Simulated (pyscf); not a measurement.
9 silicon, germanium or tin steps of one kind (four-centre exchange, closed-shell): barrier in kJ/mol, from the separated reactants or the lowest minimum found. Structures and frequencies: ωB97X-D3(BJ)/def2-SVP in PySCF. Functionals in def2-TZVP; the last column is ωB97M-D3(BJ)/def2-TZVP. Rows were drawn at random from the steps of this kind and element class whose saddle was verified and whose references are stable.

| step | PBE | M06-2X | r²SCAN | ωB97M-D3(BJ) |
|---|---|---|---|---|
| H₃C–SiH₂–CH₃ + HCl -> CH₄ + H₃C–SiH₂–Cl | 135.5 | 150.0 | 139.5 | 154.4 |
| F–SnH₃ + SnH₄ → H₃Sn–SnH₃ + HF | ? | 151.7 | 125.3 | 146.5 |
| H₃C–OH + HO–SiH₃ → H₃C–O–SiH₃ + H₂O | 254.0 | 315.3 | 268.6 | 295.9 |
| F–C(F)(F)–SiH₂–O–SiH₃ + HF → F–SiH₂–C(F)(F)–F + HO–SiH₃ | 41.4 | 49.9 | 43.5 | 52.5 |
| Cl–SiH(Cl)–Cl + H₂O -> HCl + HO–SiH(Cl)–Cl | 61.7 | 65.2 | 61.8 | 71.6 |
| H₃Ge–O–GeH₃ + H₂O -> HO–GeH₂–O–GeH₃ + H₂ | 150.5 | 166.6 | 158.0 | 176.9 |
| HO–PH₂ + HO–SiH₃ → H₃Si–O–PH₂ + H₂O | 141.0 | 167.2 | 150.7 | 166.3 |
| H₃Ge–S–GeH₃ + HBr → H₃Ge–Br + HS–GeH₃ | ? | 74.5 | 77.1 | 86.3 |
| H₃Si–SiH(SiH₃)–SiH₃ + HF -> F–SiH₂–SiH(SiH₃)–SiH₃ + H₂ | 107.1 | 132.1 | 112.4 | 126.3 |

### Question
What belongs in the gaps?

### Answer

- F–SnH₃ + SnH₄ → H₃Sn–SnH₃ + HF, PBE: 111.8
- H₃Ge–S–GeH₃ + HBr → H₃Ge–Br + HS–GeH₃, PBE: 73.5

Differences from the last column (kJ/mol): PBE: mean -22.2, median -19.2, mean size 22.2, lower in 9 of 9; M06-2X: mean -0.5, median -2.6, mean size 7.4, lower in 5 of 9; r²SCAN: mean -15.5, median -14.9, mean size 15.5, lower in 9 of 9. PBE is closest for row 5 (10.0 kJ/mol apart) and farthest for row 3 (41.9 kJ/mol). PBE, r²SCAN and M06-2X carry no added dispersion term. The last column is a level with limits of its own. Each barrier is that of the saddle found. Elements up to Kr have no core potential and no relativistic terms here. Elements past Kr carry the def2 core potentials, without spin-orbit coupling.
